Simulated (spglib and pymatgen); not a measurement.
Space group Pnma (No. 62); a = 9.301 Å, b = 8.501 Å, c = 4.929 Å, α = 90.00°, β = 90.00°, γ = 90.00°

```
atom  site  symmetry       x       y       z
----  ----  --------  ------  ------  ------
Ir      4c       .m.  0.1271  0.7500  0.4099
F       8d         1  0.0128  0.5956  0.2525
F       8d         1  0.2587  0.0953  0.0659
F       4c       .m.  0.4904  0.2500  0.2148
F       4c       .m.  0.2447  0.7500  0.1045
```

Question: Generate every atomic position in the conventional cell.

Answer: 28 atoms, in fractional coordinates:

```json
[
 {"atom": "Ir", "x": "0.1271", "y": "0.7500", "z": "0.4099"},
 {"atom": "Ir", "x": "0.3729", "y": "0.2500", "z": "0.9099"},
 {"atom": "Ir", "x": "0.6271", "y": "0.7500", "z": "0.0901"},
 {"atom": "Ir", "x": "0.8729", "y": "0.2500", "z": "0.5901"},
 {"atom": "F", "x": "0.0128", "y": "0.5956", "z": "0.2525"},
 {"atom": "F", "x": "0.0128", "y": "0.9044", "z": "0.2525"},
 {"atom": "F", "x": "0.4872", "y": "0.0956", "z": "0.7525"},
 {"atom": "F", "x": "0.4872", "y": "0.4044", "z": "0.7525"},
 {"atom": "F", "x": "0.5128", "y": "0.5956", "z": "0.2475"},
 {"atom": "F", "x": "0.5128", "y": "0.9044", "z": "0.2475"},
 {"atom": "F", "x": "0.9872", "y": "0.0956", "z": "0.7475"},
 {"atom": "F", "x": "0.9872", "y": "0.4044", "z": "0.7475"},
 {"atom": "F", "x": "0.2413", "y": "0.5953", "z": "0.5659"},
 {"atom": "F", "x": "0.2413", "y": "0.9047", "z": "0.5659"},
 {"atom": "F", "x": "0.2587", "y": "0.0953", "z": "0.0659"},
 {"atom": "F", "x": "0.2587", "y": "0.4047", "z": "0.0659"},
 {"atom": "F", "x": "0.7413", "y": "0.5953", "z": "0.9341"},
 {"atom": "F", "x": "0.7413", "y": "0.9047", "z": "0.9341"},
 {"atom": "F", "x": "0.7587", "y": "0.0953", "z": "0.4341"},
 {"atom": "F", "x": "0.7587", "y": "0.4047", "z": "0.4341"},
 {"atom": "F", "x": "0.0096", "y": "0.7500", "z": "0.7148"},
 {"atom": "F", "x": "0.4904", "y": "0.2500", "z": "0.2148"},
 {"atom": "F", "x": "0.5096", "y": "0.7500", "z": "0.7852"},
 {"atom": "F", "x": "0.9904", "y": "0.2500", "z": "0.2852"},
 {"atom": "F", "x": "0.2447", "y": "0.7500", "z": "0.1045"},
 {"atom": "F", "x": "0.2553", "y": "0.2500", "z": "0.6045"},
 {"atom": "F", "x": "0.7447", "y": "0.7500", "z": "0.3955"},
 {"atom": "F", "x": "0.7553", "y": "0.2500", "z": "0.8955"}
]
```

Coordinates from mp-560553 of the Materials Project (computed, not measured). Worked out with spglib and pymatgen to 0.01 Å.
